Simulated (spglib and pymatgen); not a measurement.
# Cr3Ga4 structure problem

```cif
data_Cr18Ga24
_chemical_formula_sum 'Cr18 Ga24'
_space_group_name_H-M_alt 'C2/m'
_space_group_IT_number 12
_space_group_name_Hall '-C 2y'
_cell_length_a 10.05726
_cell_length_b 7.85672
_cell_length_c 7.86639
_cell_angle_alpha 90.000
_cell_angle_beta 104.800
_cell_angle_gamma 90.000
loop_
_atom_site_label
_atom_site_type_symbol
_atom_site_symmetry_multiplicity
_atom_site_Wyckoff_symbol
_atom_site_fract_x
_atom_site_fract_y
_atom_site_fract_z
_atom_site_occupancy
Cr1 Cr 2 a 0.00000 0.00000 0.00000 1
Cr2 Cr 4 i 0.00580 0.50000 0.33780 1
Cr3 Cr 4 i 0.23000 0.00000 0.66090 1
Cr4 Cr 8 j 0.35390 0.31450 0.14260 1
Ga1 Ga 4 i 0.28700 0.00000 0.09790 1
Ga2 Ga 4 i 0.04770 0.00000 0.35160 1
Ga3 Ga 8 j 0.09960 0.28860 0.15520 1
Ga4 Ga 8 j 0.34810 0.19620 0.44090 1
```

**Question.** Which lines does a powder of this crystal give with Cu Kα radiation (λ = 1.54184 Å)?

**Answer.** Simulated powder pattern, Cu Kα, λ = 1.54184 Å (kinematic, ideal powder, no thermal factors, no anomalous dispersion; the 30 strongest lines at most, above 1 %, up to 2θ = 90°):

| 2θ (°) | d (Å) | I/Imax (%) | hkl |
|---|---|---|---|
| 29.71 | 3.007 | 17 | (-2 2 1) |
| 33.31 | 2.690 | 12 | (221) |
| 33.42 | 2.681 | 18 | (-3 1 2)+(202) |
| 34.58 | 2.594 | 23 | (-2 2 2) |
| 35.50 | 2.529 | 13 | (130) |
| 35.79 | 2.509 | 25 | (-4 0 1) |
| 36.11 | 2.487 | 20 | (-1 1 3) |
| 38.25 | 2.353 | 16 | (131) |
| 40.74 | 2.215 | 25 | (222) |
| 41.55 | 2.173 | 71 | (-1 3 2) |
| 41.80 | 2.161 | 23 | (401) |
| 42.44 | 2.130 | 97 | (023) |
| 42.52 | 2.126 | 20 | (-2 2 3) |
| 42.60 | 2.122 | 49 | (312) |
| 43.79 | 2.067 | 100 | (420) |
| 44.14 | 2.052 | 66 | (-3 3 1) |
| 44.32 | 2.044 | 43 | (132)+(203) |
| 44.57 | 2.033 | 82 | (-4 0 3) |
| 46.22 | 1.964 | 31 | (040) |
| 47.84 | 1.901 | 22 | (004) |
| 63.22 | 1.471 | 8.3 | (-5 3 3) |
| 66.15 | 1.413 | 13 | (-4 4 3) |
| 66.32 | 1.409 | 14 | (-7 1 1) |
| 69.77 | 1.348 | 9.0 | (-1 5 3) |
| 71.16 | 1.325 | 11 | (-3 3 5) |
| 72.13 | 1.309 | 8.1 | (060) |
| 74.10 | 1.280 | 23 | (352) |
| 74.83 | 1.269 | 19 | (424) |
| 74.97 | 1.267 | 8.5 | (135) |
| 82.50 | 1.169 | 9.9 | (-8 2 3) |

Coordinates from mp-18654 of the Materials Project (computed, not measured). (spglib and pymatgen; tolerance 0.01 Å.)
